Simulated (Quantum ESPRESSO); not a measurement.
# Quadrupole interaction in Cs₂YInCl₆

```yaml
crystal:
  lattice:
    - [0.00000, 5.72247, 5.72247]
    - [5.72247, 0.00000, 5.72247]
    - [5.72247, 5.72247, 0.00000]
  atoms:
    - { symbol: Cs, position: [0.75000, 0.75000, 0.75000] }
    - { symbol: Cs, position: [0.25000, 0.25000, 0.25000] }
    - { symbol: Y, position: [0.00000, 0.00000, 0.00000] }
    - { symbol: In, position: [0.50000, 0.50000, 0.50000] }
    - { symbol: Cl, position: [0.76872, 0.23128, 0.23128] }
    - { symbol: Cl, position: [0.23128, 0.76872, 0.76872] }
    - { symbol: Cl, position: [0.23128, 0.76872, 0.23128] }
    - { symbol: Cl, position: [0.76872, 0.23128, 0.76872] }
    - { symbol: Cl, position: [0.23128, 0.23128, 0.76872] }
    - { symbol: Cl, position: [0.76872, 0.76872, 0.23128] }
```
Geometry: a computed entry of the Materials Project; it was not checked against measured cells. It is Cs2YInCl6 in Fm-3m; whether this form has been observed was not checked. Stability against distortions was not tested. The run has no spin polarisation.

Convention: |Vzz| is the largest principal value, η_Q = (Vxx − Vyy)/Vzz, |C_Q| = |eQVzz/h|. Cores are frozen. Against all-electron runs on small test molecules, this scheme's |Vzz| missed by −3 to −9 % on Cl. The structure is static (0 K, no zero-point motion).

Quadrupole moments taken as inputs (sizes, barn, from the tables of PySCF and pymatgen): ¹³³Cs 0.00343, ¹¹⁵In 0.77, ³⁵Cl 0.0817.

**Question.** What do the calculations give at each independent site (field gradients by a PBE PAW density (pw.x of a modified build of Quantum ESPRESSO, JTH datasets) with the all-electron reconstruction of Petrilli and co-workers, 25 Ha, k-mesh 4×4×4 through Γ)?

**Answer.** 
| site | site symmetry | Vzz (10²¹ V/m²) | η_Q | ∣C_Q∣ (MHz) |
|---|---|---|---|---|
| Cs (atoms 1, 2) | -43m | 0 | – | 0 (¹³³Cs) |
| Y (atom 3) | m-3m | 0 | – | – |
| In (atom 4) | m-3m | 0 | – | 0 (¹¹⁵In) |
| Cl (atoms 5, 6, 7, 8, 9, 10) | 4mm | 4.59 | 0.00 | 9.07 (³⁵Cl) |
